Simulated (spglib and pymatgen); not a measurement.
```
Sm3HoS4
1.0
    1.98065     1.14353    13.03344
   -1.98065     1.14353    13.03344
    0.00000    -2.28705    13.03344
Sm Ho S
3 1 4
Direct
  0.74900   0.74900   0.74900
  0.25100   0.25100   0.25100
  0.50000   0.50000   0.50000
  0.00000   0.00000   0.00000
  0.62774   0.62774   0.62774
  0.37226   0.37226   0.37226
  0.87554   0.87554   0.87554
  0.12446   0.12446   0.12446
```

Q: Reduce this cell to its standard setting and name the space group.

A: Trigonal, point group -3m, Pearson symbol hR8; the primitive cell holds 8 atoms. Sites, in one of the equivalent choices of origin:

Space group R-3m, hexagonal axes (No. 166); a = b = 3.9613 Å, c = 39.1003 Å, α = β = 90.00°, γ = 120.00°

```tsv
atom	site	symmetry	x	y	z
Sm	6c	3m	0.0000	0.0000	0.2510
Sm	3b	-3m	0.0000	0.0000	0.5000
Ho	3a	-3m	0.0000	0.0000	0.0000
S	6c	3m	0.0000	0.0000	0.3723
S	6c	3m	0.0000	0.0000	0.1245
```

Coordinates from mp-1219190 of the Materials Project (computed, not measured). (spglib and pymatgen; tolerance 0.01 Å.)
